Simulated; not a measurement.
## Step by step: reaction energy

Consider the reaction energy. Reaction: Zn (hcp) + ZnCu11Sb4S13 (I-4) → Zn2Cu10Sb4S13 (I-42m) + Cu (fcc). Negative: the products are lower in energy.

Zn2Cu10Sb4S13 (I-42m), 29 atoms in the cell; this is a cell whose start was taken from, or built on, an entry of a structure database, and that this text hasn't matched to a measured one; spin state with PBE: run without spin. Conventional cell: a = b = 10.445 Å, c = 10.436 Å, α = β = γ = 90.00°.

ZnCu11Sb4S13 (I-4), 29 atoms in the cell; this is a cell whose start was taken from, or built on, an entry of a structure database, and that this text hasn't matched to a measured one; metallic (partly filled levels) with PBE; spin state with PBE: run without spin. Conventional cell: a = b = 10.431 Å, c = 10.394 Å, α = β = γ = 90.00°.

The program with PAW potentials; structures come from PBE relaxations, nuclei static, no net charge. The program runs with its default PAW set. Other levels take these structures. The lattices are those relaxed with PBE, so at other levels the solids can be strained. Larger cells are relaxed from a start prepared with the learned potential CHGNet, on a coarser mesh till forces fall under 0.03 eV/Å, which some starts already meet. A dispersion term (D3(BJ), or D4 for r2SCAN) was computed beside these levels and is taken off wherever the name lacks it. The PAW files were made for PBE and serve at the other functionals too. Space groups of crystals are read within 0.01 Å. Spin-orbit coupling is left out. The d electrons get no Hubbard U.

Total energies of the cells in eV, at zero smearing width. They compare only within one column; the weights balance every element.

| cell | atoms | weight | r2SCAN |
|---|---|---|---|
| Zn2Cu10Sb4S13 (I-42m) | 29 | +2 | -110747.24426 |
| Cu (fcc) | 1 | +2 | -6631.22729 |
| Zn (hcp) | 2 | −1 | -6651.32185 |
| ZnCu11Sb4S13 (I-4) | 29 | −2 | -114051.56575 |

r2SCAN: 2 × (-110747.24426) + 2 × (-6631.22729) − (-6651.32185) − 2 × (-114051.56575) = -2.490 eV; dividing by 2 gives -1.24 eV.

What follows from the r2SCAN value: Per mole of the reaction as written, -1.245 eV × 96.485 = -120.1 kJ.
